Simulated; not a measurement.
Unnamed-code run on ZrS2 (P3m1, 3 atoms in the cell): self-consistent single point.

Computed with PBE (plane waves, PAW; the unnamed code).

The change in words: 1 x 1 x 1 supercell, one Zr atom moved by 0.02 angstrom along z. Reference geometry:
```yaml
crystal:
  lattice:
    - [1.83549, -3.17916, 0.00000]
    - [1.83549, 3.17916, 0.00000]
    - [0.00000, 0.00000, 5.83746]
  atoms:
    - { symbol: Zr, position: [0.00000, 0.00000, 0.00000] }
    - { symbol: S, position: [0.33333, 0.66667, 0.25000] }
    - { symbol: S, position: [0.66667, 0.33333, 0.75000] }
```

Reference input (self-consistent single point, DFT, PBE, plane waves, default PAW files): basis.ecutwfc = 420 eV; kpoints.mp_grid.grid = 8 8 4; hamiltonian.xc = pbe; hamiltonian.pseudopotentials = {kind: paw} (the program's default PAW files); scf.occupations.method = fermi_dirac; scf.occupations.width = 0.02 eV. This run's input differs from it in these lines:

Input for the unnamed code:
```diff
@@ -7,5 +7,5 @@
   atoms:
-    - { symbol: Zr, position: [0.00000000, 0.00000000, 0.00000000] }
-    - { symbol: S, position: [0.33333333, 0.66666667, 0.25000000] }
-    - { symbol: S, position: [0.66666667, 0.33333333, 0.75000000] }
+    - { symbol: Zr, position: [0.00000000, 0.00000000, 0.00342600] }
+    - { symbol: S, position: [0.33333300, 0.66666700, 0.25000000] }
+    - { symbol: S, position: [0.66666700, 0.33333300, 0.75000000] }
 basis:
```

The program printed (abridged):

```
SCF iter   1: F=—  HF=-5992.609461 eV  |F-HF|=—  |Δ(HF+E_count)|=         —  Δρ=1.35e-3  dr2=1.74e-3  ethr=1.77e-3  ⟨swp⟩=6.2  Hψ=3104  notcnv=0
all-band conjugate gradients solve this SCF's bands
preconditioner: auto → Resta (q_TF=auto, 2.293 Å⁻¹)
SCF iter   2: F=—  HF=-5992.608698 eV  |F-HF|=—  |Δ(HF+E_count)|=   7.63e-4  Δρ=7.00e-4  dr2=3.47e-4  ethr=7.25e-6  ⟨swp⟩=2.1  Hψ=1149  notcnv=0
SCF iter   3: F=—  HF=-5992.608868 eV  |F-HF|=—  |Δ(HF+E_count)|=   1.70e-4  Δρ=1.59e-4  dr2=1.58e-5  ethr=1.45e-6  ⟨swp⟩=2.0  Hψ=780  notcnv=0
SCF iter   4: F=—  HF=-5992.608966 eV  |F-HF|=—  |Δ(HF+E_count)|=   9.84e-5  Δρ=4.90e-5  dr2=2.29e-6  ethr=6.58e-8  ⟨swp⟩=2.1  Hψ=816  notcnv=0
SCF iter   5: F=—  HF=-5992.608968 eV  |F-HF|=—  |Δ(HF+E_count)|=   1.64e-6  Δρ=1.22e-5  dr2=2.01e-7  ethr=9.52e-9  ⟨swp⟩=2.0  Hψ=793  notcnv=0
SCF iter   6: F=-5992.608968 eV  HF=-5992.608968 eV  |F-HF|=2.04e-8  |Δ(HF+E_count)|=   1.49e-7  Δρ=5.50e-6  dr2=4.57e-8  ethr=4.17e-10  ⟨swp⟩=4.8  Hψ=2063  notcnv=0
SCF 1 converged in 6 iterations: F = -5992.608968 eV  dr2 = 4.57e-8
Free energy (F): -5992.608968 eV
Internal energy: -5992.608968 eV  (E = F + TS)
E sigma→0 (E₀):  -5992.608968 eV
Fermi energy:    7.573101 eV
--- Forces (eV/Å), atoms counted from 1 ---
  atom   1  Zr    -0.00000000    -0.00000000    -0.27522393
  atom   2  S      0.00000000    -0.00000000    -0.00950944
  atom   3  S      0.00000000     0.00000000     0.28470899
--- Stress (GPa, compression-positive) ---
        0.462025       0.000000      -0.000000
       -0.000000       0.462025       0.000000
        0.000000       0.000000       1.007105
  P = ⅓ Tr σ = 0.6437 GPa (6.437 kbar)
  The stress holds the Pulay correction. Without it, at fixed plane waves, as pw.x and ABINIT print it: P = 0.6276 GPa
```

The run converged in 6 iterations. Against the reference run the free energy is nearly the same (within 1 meV/atom), the pressure moves little (0.63 to 0.64 GPa), the largest force goes from 0.148 to 0.285 eV/Å and the gap on the mesh hardly changes (0.807 to 0.809 eV).

The starting cell has typed, rounded lattice constants, without a prior relaxation at this level. Its lattice was rescaled by up to half a per cent. For this run, on top of that: 1 x 1 x 1 supercell, one Zr atom moved by 0.02 angstrom along z. The unnamed code's pressure includes its estimate of the finite-basis (Pulay) stress.
